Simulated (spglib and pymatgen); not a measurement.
Tb6IrBr10 in P-1

Space group P-1 (No. 2); a = 7.3488 Å, b = 9.1045 Å, c = 9.2536 Å, α = 108.53°, β = 97.18°, γ = 105.76°

| atom | site | symmetry | x | y | z |
|---|---|---|---|---|---|
| Tb | 2i | 1 | 0.9713 | 0.2956 | 0.0913 |
| Tb | 2i | 1 | 0.3687 | 0.1407 | 0.1837 |
| Tb | 2i | 1 | 0.1260 | 0.0474 | 0.7496 |
| Ir | 1a | -1 | 0.0000 | 0.0000 | 0.0000 |
| Br | 2i | 1 | 0.4502 | 0.8193 | 0.0842 |
| Br | 2i | 1 | 0.2577 | 0.0871 | 0.4609 |
| Br | 2i | 1 | 0.0883 | 0.3721 | 0.8259 |
| Br | 2i | 1 | 0.7944 | 0.2622 | 0.3521 |
| Br | 2i | 1 | 0.3572 | 0.4614 | 0.2761 |

### Question
Generate every atomic position in the conventional cell.

### Answer
17 atoms, in fractional coordinates:

```json
[
 {"atom": "Tb", "x": "0.0287", "y": "0.7044", "z": "0.9087"},
 {"atom": "Tb", "x": "0.9713", "y": "0.2956", "z": "0.0913"},
 {"atom": "Tb", "x": "0.3687", "y": "0.1407", "z": "0.1837"},
 {"atom": "Tb", "x": "0.6313", "y": "0.8593", "z": "0.8163"},
 {"atom": "Tb", "x": "0.1260", "y": "0.0474", "z": "0.7496"},
 {"atom": "Tb", "x": "0.8740", "y": "0.9526", "z": "0.2504"},
 {"atom": "Ir", "x": "0.0000", "y": "0.0000", "z": "0.0000"},
 {"atom": "Br", "x": "0.4502", "y": "0.8193", "z": "0.0842"},
 {"atom": "Br", "x": "0.5498", "y": "0.1807", "z": "0.9158"},
 {"atom": "Br", "x": "0.2577", "y": "0.0871", "z": "0.4609"},
 {"atom": "Br", "x": "0.7423", "y": "0.9129", "z": "0.5391"},
 {"atom": "Br", "x": "0.0883", "y": "0.3721", "z": "0.8259"},
 {"atom": "Br", "x": "0.9117", "y": "0.6279", "z": "0.1741"},
 {"atom": "Br", "x": "0.2056", "y": "0.7378", "z": "0.6479"},
 {"atom": "Br", "x": "0.7944", "y": "0.2622", "z": "0.3521"},
 {"atom": "Br", "x": "0.3572", "y": "0.4614", "z": "0.2761"},
 {"atom": "Br", "x": "0.6428", "y": "0.5386", "z": "0.7239"}
]
```

Coordinates from mp-1189524 of the Materials Project (computed, not measured). By spglib and pymatgen, symprec 0.01 Å.
